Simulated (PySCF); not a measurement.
Gas-phase reaction: SiCl₃OH + SiCl + 2 SiH₂Cl = H₂SiO + 3 SiHCl₂

Method: PySCF energies plus ideal-gas RRHO corrections (1 bar). † marks an energy on the PBE0/def2-TZVP geometry and frequencies. CCSD(T) freezes the core. Open shells (unrestricted): SiCl (multiplicity 2), SiH₂Cl (multiplicity 2), SiHCl₂ (multiplicity 2); the rest are closed-shell singlets. Spin-orbit splitting is ignored; it lowers the true energy and changes the entropy of SiCl. SiCl₃OH, SiH₂Cl, H₂SiO, SiHCl₂: computed as isolated molecules; such fragments, hydroxides, amides, oligomers or adducts are transient or little studied in the gas. CCSD(T) isn't extrapolated to the basis-set limit. Warning, large T1 diagnostic: H₂SiO (CCSD(T)/def2-SVP†).

```csv
level,"ΔH°(298 K), kJ"
BLYP/def2-TZVP†,___
CCSD(T)/def2-SVP†,102
M06-2X/def2-TZVP†,86
r2SCAN/def2-TZVP†,57
LDA/def2-TZVP†,___
```

Task: What belongs in the gaps?

Result: 
- BLYP/def2-TZVP†, ΔH°(298 K), kJ: 43
- LDA/def2-TZVP†, ΔH°(298 K), kJ: 66
